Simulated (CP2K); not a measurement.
CP2K run on MgBr2 (P-3m1, 3 atoms in the cell): self-consistent single point.

Level of theory: CP2K with PBEsol, GPW, DZVP-MOLOPT-SR-GTH basis, GTH-PBE potentials (GTH_POTENTIALS).

```
MgBr2
1.0
    3.76142     0.00000     0.00000
   -1.88071     3.25748     0.00000
    0.00000     0.00000     6.24251
Mg Br
1 2
Direct
  0.00000   0.00000   0.00000
  0.33333   0.66667   0.23348
  0.66667   0.33333   0.76652
```

Reference input (self-consistent single point, DFT LDA (Pade form), GPW, DZVP-MOLOPT-SR-GTH basis, GTH-PADE potentials (GTH_POTENTIALS)): CUTOFF = 1000 Ry; REL_CUTOFF = 50 Ry; KPOINTS/SCHEME = MONKHORST-PACK 10 10 6; GAMMA_CENTERED = T; XC_FUNCTIONAL = PADE; Mg/BASIS_SET = DZVP-MOLOPT-SR-GTH-q10; Mg/POTENTIAL = GTH-PADE-q10; Br/BASIS_SET = DZVP-MOLOPT-SR-GTH-q7; Br/POTENTIAL = GTH-PADE-q7; METHOD = GPW; EPS_DEFAULT = 1e-11; NGRIDS = 5. This run's input differs from it in these lines:

```diff
@@ -40,3 +40,6 @@
     &XC
-      &XC_FUNCTIONAL PADE
+      &XC_FUNCTIONAL
+        &PBE
+          PARAMETRIZATION PBESOL
+        &END PBE
       &END XC_FUNCTIONAL
@@ -72,3 +75,3 @@
       BASIS_SET DZVP-MOLOPT-SR-GTH-q10
-      POTENTIAL GTH-PADE-q10
+      POTENTIAL GTH-PBE-q10
     &END KIND
@@ -76,3 +79,3 @@
       BASIS_SET DZVP-MOLOPT-SR-GTH-q7
-      POTENTIAL GTH-PADE-q7
+      POTENTIAL GTH-PBE-q7
     &END KIND
```

Output, abridged:

```
 SCF WAVEFUNCTION OPTIMIZATION

  Step     Update method      Time    Convergence         Total energy    Change
     1 NoMix/Diag. 0.40E+00      -     1.83863902       -90.2514904736 -9.03E+01
     2 Broy./Diag. 0.40E+00      -     0.03213308       -89.8882847077  3.63E-01
     3 Broy./Diag. 0.40E+00      -     0.05799669       -90.0388333963 -1.51E-01
     4 Broy./Diag. 0.40E+00      -     0.01169691       -90.1239332494 -8.51E-02
     5 Broy./Diag. 0.40E+00      -     0.00408418       -90.0775618446  4.64E-02
     6 Broy./Diag. 0.40E+00      -     0.00263505       -90.0399698394  3.76E-02
   [... 2 lines left out ...]
     9 Broy./Diag. 0.40E+00      -     0.00002733       -90.0423783385 -9.73E-04
    10 Broy./Diag. 0.40E+00      -     0.00000305       -90.0421366710  2.42E-04
    11 Broy./Diag. 0.40E+00      -     0.00000366       -90.0421021135  3.46E-05
    12 Broy./Diag. 0.40E+00      -     0.00000024       -90.0421001782  1.94E-06
  *** SCF run converged in    12 steps ***

  Overlap energy of the core charge distribution:               0.00000000000000
  Self energy of the core charge distribution:               -201.63728439555473
  Core Hamiltonian energy:                                     55.67740757254958
  Hartree energy:                                              69.61430755179352
  Exchange-correlation energy:                                -13.69653090693983

  Total energy:                                               -90.04210017815146

 ENERGY| Total FORCE_EVAL ( QS ) energy [hartree]            -90.042096748993899

 FORCES| Atomic forces [hartree/bohr]
 FORCES|   Atom     x               y               z               |f|
 FORCES|      1 -6.05819594E-11  4.93145436E-07 -5.45310152E-06   5.47535466E-06
   [... lines left out ...]

 STRESS| Analytical stress tensor [bar]
 STRESS|                        x                   y                   z
 STRESS|      x        5.05598088670E+04  -2.73266915522E+02   9.69411962609E+00
 STRESS|      y       -2.73266915522E+02   5.02443822722E+04  -5.56555806858E+00
 STRESS|      z        9.69411962609E+00  -5.56555806858E+00   4.15916752642E+04
 STRESS| 1/3 Trace                                             4.74652888011E+04
```

The run converged in 12 iterations. Against the reference run the pressure goes from 2.60 to 4.75 GPa, the largest force goes from 0.584 to 0.796 eV/Å and the gap on the mesh goes from 4.266 to 4.354 eV.

The starting cell comes from a database of computed structures (which also holds hypothetical and non-ambient phases and stackings), without a prior relaxation at this level. Its lattice was rescaled by a random factor within 2.5 % of one. Values carry the incompleteness of an atom-centred basis. The potentials were made for another functional than the one used. With a pressure of about 5 GPa the cell is away from its equilibrium volume at this level.
